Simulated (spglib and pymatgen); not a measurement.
```cif
data_Cl10K2Na8
_chemical_formula_sum 'K2 Na8 Cl10'
_space_group_name_H-M_alt 'I4/mmm'
_space_group_IT_number 139
_space_group_name_Hall '-I 4 2'
_cell_length_a 4.16687
_cell_length_b 4.16687
_cell_length_c 29.02638
_cell_angle_alpha 90.000
_cell_angle_beta 90.000
_cell_angle_gamma 90.000
loop_
_atom_site_label
_atom_site_type_symbol
_atom_site_symmetry_multiplicity
_atom_site_Wyckoff_symbol
_atom_site_fract_x
_atom_site_fract_y
_atom_site_fract_z
_atom_site_occupancy
K1 K 2 a 0.00000 0.00000 0.00000 1
Na1 Na 4 e 0.00000 0.00000 0.39690 1
Na2 Na 4 e 0.00000 0.00000 0.20170 1
Cl1 Cl 4 e 0.00000 0.00000 0.10542 1
Cl2 Cl 2 b 0.00000 0.00000 0.50000 1
Cl3 Cl 4 e 0.00000 0.00000 0.29933 1
```

### Question
Which lines does a powder of this crystal give with Cu Kα radiation (λ = 1.54184 Å)?

### Answer
Simulated powder pattern, Cu Kα, λ = 1.54184 Å (kinematic, ideal powder, no thermal factors, no anomalous dispersion; the 30 strongest lines at most, above 1 %, up to 2θ = 90°):

```tsv
2θ (°)	I/Imax (%)	hkl
6.09	2.0	(002)
18.34	1.2	(006)
21.54	1.2	(101)
24.53	1.8	(008)
26.33	5.7	(105)
30.34	100	(110)
30.41	1.3	(107)
30.80	46	(0 0 10)
39.39	1.8	(118)
43.43	33	(200)
43.78	63	(1 1 10)
54.19	31	(2 0 10)
63.11	9.6	(220)
64.17	3.9	(0 0 20)
71.61	13	(310)
71.87	12	(2 2 10)
72.62	11	(1 1 20)
79.96	18	(3 1 10)
80.69	7.8	(2 0 20)
```

Structure: Materials Project mp-1223376, relaxed with DFT. By spglib and pymatgen, symprec 0.01 Å.
